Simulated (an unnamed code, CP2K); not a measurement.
An unnamed-code input for a self-consistent single point of Ti (P1, 4 atoms in the cell) (DFT, PBE, plane waves, default PAW files):

Input for the unnamed code:
```yaml
# Ti
crystal:
  lattice:
    - [2.92198600, 0.00000000, 0.00000000]
    - [-1.46099300, 2.53051500, 0.00000000]
    - [0.00000000, 0.00000000, 9.40151000]
  atoms:
    - { symbol: Ti, position: [-0.01420000, 0.00095400, 0.00333500] }
    - { symbol: Ti, position: [0.02332200, 0.00958200, 0.49616200] }
    - { symbol: Ti, position: [0.32414700, 0.65838200, 0.24743800] }
    - { symbol: Ti, position: [0.66673100, 0.33108200, 0.75306500] }
basis:
  ecutwfc: 420.0
kpoints:
  mp_grid: { grid: [9, 9, 3] }
hamiltonian:
  xc: pbe
  pseudopotentials: { kind: paw }
scf:
  occupations: { method: gaussian, width: 0.2 }
output:
  forces: true
  eigenvalues: true
  stress: true
```

Q: Give the CP2K input for the same structure, mesh, smearing and functional.

A: One input that does it (others would too):

```
&GLOBAL
  PROJECT ti
  RUN_TYPE ENERGY_FORCE
  PRINT_LEVEL LOW
&END GLOBAL
&FORCE_EVAL
  METHOD Quickstep
  STRESS_TENSOR ANALYTICAL
  &DFT
    BASIS_SET_FILE_NAME BASIS_MOLOPT
    POTENTIAL_FILE_NAME GTH_POTENTIALS
    &QS
      METHOD GPW
      EPS_DEFAULT 1E-11
    &END QS
    &MGRID
      CUTOFF 600
      REL_CUTOFF 50
      NGRIDS 5
    &END MGRID
    &SCF
      SCF_GUESS ATOMIC
      EPS_SCF 1E-7
      MAX_SCF 100
      ADDED_MOS 9
      &DIAGONALIZATION
        ALGORITHM STANDARD
      &END DIAGONALIZATION
      &MIXING
        METHOD BROYDEN_MIXING
        ALPHA 0.2
        NBUFFER 12
      &END MIXING
      &SMEAR ON
        METHOD GAUSSIAN
        SIGMA [eV] 0.2
      &END SMEAR
    &END SCF
    &KPOINTS
      SCHEME MONKHORST-PACK 9 9 3
    &END KPOINTS
    &XC
      &XC_FUNCTIONAL PBE
      &END XC_FUNCTIONAL
    &END XC
    &PRINT
      &MO
        EIGENVALUES T
        OCCUPATION_NUMBERS T
        NDIGITS 8
        FILENAME mo
        &EACH
          QS_SCF 0
        &END EACH
        ADD_LAST NUMERIC
      &END MO
      &MULLIKEN OFF
      &END MULLIKEN
    &END PRINT
  &END DFT
  &SUBSYS
    &CELL
      A 2.92198600 0.00000000 0.00000000
      B -1.46099300 2.53051500 0.00000000
      C 0.00000000 0.00000000 9.40151000
      PERIODIC XYZ
    &END CELL
    &COORD
      Ti      -0.04288599     0.00241411     0.03135404
      Ti       0.05414732     0.02424739     4.66467200
      Ti      -0.01473850     1.66604553     2.32629083
      Ti       1.46447016     0.83780797     7.07994813
    &END COORD
    &KIND Ti
      BASIS_SET DZVP-MOLOPT-SR-GTH-q12
      POTENTIAL GTH-PBE-q12
    &END KIND
  &END SUBSYS
  &PRINT
    &FORCES ON
    &END FORCES
    &STRESS_TENSOR ON
    &END STRESS_TENSOR
  &END PRINT
&END FORCE_EVAL
```

Basis settings and potentials, where a program has them, do not carry over. This input uses DFT PBE, GPW, DZVP-MOLOPT-SR-GTH basis, GTH-PBE potentials (GTH_POTENTIALS).

The starting cell was generated: these elements placed on a structure prototype, without a prior relaxation; it need not be a known phase or ordering of this composition. Its lattice was rescaled by a random factor within 2.5 % of one. For this run, on top of that: atoms moved at random.
